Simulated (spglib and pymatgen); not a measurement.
Space group Amm2 (No. 38); a = 9.643 Å, b = 6.168 Å, c = 10.524 Å, α = β = γ = 90.00°

```tsv
atom	site	symmetry	x	y	z
Ca	4c	.m.	0.3157	0.0000	0.6685
Ca	4c	.m.	0.1960	0.0000	0.3355
Mg	2b	mm2	0.5000	0.5000	0.6635
Mg	4d	m..	0.0000	0.2499	0.0849
Mg	2a	mm2	0.0000	0.0000	0.8327
Cd	4c	.m.	0.2491	0.0000	0.0011
Cd	4e	m..	0.5000	0.2442	0.4119
```

**Question.** List the strongest reflections for Fe Kα radiation (λ = 1.93735 Å).

**Answer.** Simulated powder pattern, Fe Kα, λ = 1.93735 Å (kinematic, ideal powder, no thermal factors, no anomalous dispersion; the 30 strongest lines at most, above 1 %, up to 2θ = 90°):

| 2θ (°) | d (Å) | I/Imax (%) | hkl |
|---|---|---|---|
| 11.53 | 9.643 | 100 | (100) |
| 20.98 | 5.322 | 44 | (011) |
| 21.22 | 5.262 | 69 | (002) |
| 24.21 | 4.619 | 34 | (102) |
| 31.46 | 3.573 | 28 | (211) |
| 31.62 | 3.555 | 18 | (202) |
| 37.04 | 3.049 | 51 | (013) |
| 38.51 | 2.938 | 11 | (120) |
| 41.23 | 2.751 | 21 | (311) |
| 41.36 | 2.743 | 38 | (302) |
| 43.78 | 2.598 | 90 | (220) |
| 44.15 | 2.577 | 84 | (213) |
| 44.38 | 2.565 | 66 | (122) |
| 44.87 | 2.538 | 29 | (104) |
| 47.38 | 2.411 | 35 | (400) |
| 49.14 | 2.330 | 50 | (222) |
| 49.60 | 2.310 | 28 | (204) |
| 52.35 | 2.196 | 19 | (411) |
| 52.46 | 2.192 | 22 | (402) |
| 57.89 | 2.002 | 12 | (024) |
| 66.20 | 1.774 | 9.1 | (033) |
| 69.51 | 1.699 | 15 | (324) |
| 71.16 | 1.665 | 21 | (233) |
| 71.98 | 1.648 | 20 | (206) |
| 76.68 | 1.562 | 20 | (522) |
| 77.83 | 1.542 | 13 | (040) |
| 77.95 | 1.540 | 16 | (424) |
| 78.89 | 1.525 | 25 | (026) |
| 89.52 | 1.376 | 16 | (622) |
| 89.86 | 1.372 | 9.2 | (604) |

The structure is the DFT-relaxed one (GGA, GGA+U or r2SCAN) of Materials Project entry mp-1227127. (spglib and pymatgen; tolerance 0.01 Å.)
